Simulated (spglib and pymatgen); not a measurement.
Space group Pnma (No. 62); a = 7.274 Å, b = 3.516 Å, c = 14.960 Å, α = β = γ = 90.00°

| atom | site | symmetry | x | y | z |
|---|---|---|---|---|---|
| Ti | 4c | .m. | 0.1075 | 0.2500 | 0.4226 |
| In | 4c | .m. | 0.0991 | 0.2500 | 0.0836 |
| In | 4c | .m. | 0.1737 | 0.2500 | 0.7397 |
| O | 4c | .m. | 0.2404 | 0.2500 | 0.3195 |
| O | 4c | .m. | 0.3458 | 0.2500 | 0.4958 |
| O | 4c | .m. | 0.3704 | 0.2500 | 0.1487 |
| O | 4c | .m. | 0.0598 | 0.7500 | 0.1754 |
| O | 4c | .m. | 0.0719 | 0.7500 | 0.4545 |

Q: How many optical modes are there at Γ, of which symmetry, and which show in IR and Raman spectra?

A: Point group mmm, 32 atoms in the primitive cell, 96 modes. Γ = 16Ag + 8B1g + 16B2g + 8B3g + 8Au + 16B1u + 8B2u + 16B3u. Acoustic: B1u + B2u + B3u. IR active: 15B1u + 7B2u + 15B3u. Raman active: 16Ag + 8B1g + 16B2g + 8B3g. Silent: 8Au. (Labels as in phonopy's character tables, standard setting.)

The structure is the DFT-relaxed one (GGA, GGA+U or r2SCAN) of Materials Project entry mp-505177. (spglib and pymatgen; tolerance 0.01 Å.)
